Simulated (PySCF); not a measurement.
Gas-phase reaction: TiCl4 + 6 O = TiO2 + 4 ClO

Method: PySCF energies (xtb for GFN2) plus ideal-gas RRHO corrections (1 bar). The comparison is the NASA 1993 polynomial table, which mixes measured and estimated data. † marks an energy on the PBE0/def2-TZVP geometry and frequencies; other levels use their own. 6-31G* has spherical d functions here. Open shells (unrestricted): O (multiplicity 3), ClO (multiplicity 2); the rest are closed-shell singlets. GFN2 has no spin-polarisation term. Spin-orbit splitting is ignored; it lowers the true energy and changes the entropy of O, ClO. B3LYP is the form with VWN-RPA correlation. The table's entry may be an old estimate for TiO2, ClO (not checked at source).

```tsv
level	ΔH°(298 K), kJ
table	-632.4
B3LYP/6-31G*	-590.6
B3LYP/def2-TZVP†	…
BLYP/def2-TZVP†	-854.0
GFN2-xTB	…
M06-2X/def2-TZVP†	…
PBE/def2-TZVP†	…
PBE0/def2-TZVP	-619.0
LDA/def2-TZVP†	-1284.2
ωB97M-V/def2-TZVP†	-616.7
ωB97X-V/def2-TZVP†	-638.4
```

Question: Some entries are withheld; supply them.

Answer: 
- B3LYP/def2-TZVP†, ΔH°(298 K), kJ: -653.1
- GFN2-xTB, ΔH°(298 K), kJ: -2323.2
- M06-2X/def2-TZVP†, ΔH°(298 K), kJ: -546.2
- PBE/def2-TZVP†, ΔH°(298 K), kJ: -924.4
